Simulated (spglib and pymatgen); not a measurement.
**NdHoAl$_{4}$ structure problem**

Space group F-43m (No. 216); a = b = c = 7.910 Å, α = β = γ = 90.00°

```json
[
 {"atom": "Nd", "site": "4a", "symmetry": "-43m", "x": "0.0000", "y": "0.0000", "z": "0.0000"},
 {"atom": "Ho", "site": "4d", "symmetry": "-43m", "x": "0.7500", "y": "0.7500", "z": "0.7500"},
 {"atom": "Al", "site": "16e", "symmetry": ".3m", "x": "0.3751", "y": "0.3751", "z": "0.3751"}
]
```

### Question
List the strongest reflections for Mo Kα radiation (λ = 0.71073 Å).

### Answer
Simulated powder pattern, Mo Kα, λ = 0.71073 Å (kinematic, ideal powder, no thermal factors, no anomalous dispersion; the 30 strongest lines at most, above 1 %, up to 2θ = 45°):

```
2θ (°)  d (Å)  I/Imax (%)          hkl
------  -----  ----------  -----------
8.93    4.567          56        (111)
14.60   2.797          96        (220)
17.14   2.385         100        (311)
17.91   2.284         4.8        (222)
20.70   1.978         8.3        (400)
22.59   1.815          17        (331)
25.43   1.615          43        (422)
27.00   1.522          37  (511)+(333)
29.44   1.398          25        (440)
30.83   1.337          14        (531)
33.01   1.251          19        (620)
34.27   1.206          13        (533)
34.67   1.193         2.0        (622)
36.27   1.142         2.1        (444)
37.43   1.108         7.6  (551)+(711)
39.29   1.057          22        (642)
40.37   1.030          23  (731)+(553)
42.13   0.989         3.8        (800)
43.15   0.966         2.4        (733)
44.82   0.932          11  (822)+(660)
```

The structure is the DFT-relaxed one (GGA, GGA+U or r2SCAN) of Materials Project entry mp-1220051. Worked out with spglib and pymatgen to 0.01 Å.
